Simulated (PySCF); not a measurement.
Gas-phase reaction: S₆ = 6 S

Energies from PySCF, thermal terms from the rigid-rotor harmonic-oscillator model, ideal gas at 1 bar. † marks an energy on the PBE0/def2-TZVP geometry and frequencies; other levels use their own. MP2 and CCSD(T) freeze the core. 6-31G* has spherical d functions here. Open shells (unrestricted): S (multiplicity 3, electronic degeneracy 9); the rest are closed-shell singlets. Spin-orbit splitting is ignored; it lowers the true energy and changes the entropy of S. B3LYP is the form with VWN-RPA correlation. MP2 isn't extrapolated to the basis-set limit; its ΔH°(298 K) is 1223.8 kJ in def2-SVP and 1535.0 kJ in def2-TZVPP. CCSD(T) isn't extrapolated to the basis-set limit. The harmonic model lacks anharmonicity and excited electronic states, which grow with temperature; levels with a mode under 35 cm⁻¹ are left out.

| level | ΔE electronic, kJ | ΔH°(298 K), kJ | ΔS°(298 K), J/K | ΔG°(800 K), kJ |
|---|---|---|---|---|
| B3LYP/6-31G* | 1360 | 1351 | 663 | 821 |
| B3LYP/def2-TZVP† | 1490 | 1480 | 670 | 943 |
| CCSD(T)/def2-SVP† | 1179 | 1169 | 670 | 632 |
| HF/6-31G* | 498 | 486 | 677 | -57 |
| HF/def2-TZVP† | 667 | 657 | 670 | 120 |
| MP2/def2-SVP† | 1234 | 1224 | 670 | 687 |
| PBE0/def2-QZVP† | 1608 | 1598 | 670 | 1062 |
| PBE0/def2-SVP† | 1480 | 1470 | 670 | 933 |
| LDA/def2-TZVP† | 2113 | 2103 | 670 | 1566 |
ΔH° is lowest at HF/6-31G* and highest at LDA/def2-TZVP†. No reference value is set beside these.
